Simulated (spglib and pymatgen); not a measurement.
```yaml
crystal:
  lattice:
    - [-6.43854, 6.43854, 3.19645]
    - [6.43854, -6.43854, 3.19645]
    - [6.43854, 6.43854, -3.19645]
  atoms:
    - { symbol: La, position: [0.08264, 0.22119, 0.30383] }
    - { symbol: La, position: [0.91736, 0.77881, 0.69617] }
    - { symbol: La, position: [0.22119, 0.91736, 0.13855] }
    - { symbol: La, position: [0.77881, 0.08264, 0.86145] }
    - { symbol: La, position: [0.41736, 0.72119, 0.13855] }
    - { symbol: La, position: [0.58264, 0.27881, 0.86145] }
    - { symbol: La, position: [0.27881, 0.41736, 0.69617] }
    - { symbol: La, position: [0.72119, 0.58264, 0.30383] }
    - { symbol: La, position: [0.75000, 0.25000, 0.50000] }
    - { symbol: La, position: [0.25000, 0.75000, 0.50000] }
    - { symbol: Tl, position: [0.16339, 0.66339, 0.82678] }
    - { symbol: Tl, position: [0.83661, 0.33661, 0.17322] }
    - { symbol: Tl, position: [0.66339, 0.83661, 0.50000] }
    - { symbol: Tl, position: [0.33661, 0.16339, 0.50000] }
    - { symbol: Tl, position: [0.75000, 0.75000, 0.00000] }
    - { symbol: Tl, position: [0.25000, 0.25000, 0.00000] }
```

Give the reciprocal lattice vectors (with 2π) and the volume of the Brillouin zone.

rows in 1/Å:
```
0.0000  0.4879  0.9828
0.4879  0.0000  0.9828
0.4879  0.4879  0.0000
```

Zone volume 0.4680 Å⁻³.

Reduce the Γ-centred 8×8×8 Monkhorst–Pack mesh by symmetry and time reversal: how many points are left?

59 of 512.

The structure is the DFT-relaxed one (GGA, GGA+U or r2SCAN) of Materials Project entry mp-1189767. Worked out with spglib and pymatgen to 0.01 Å.
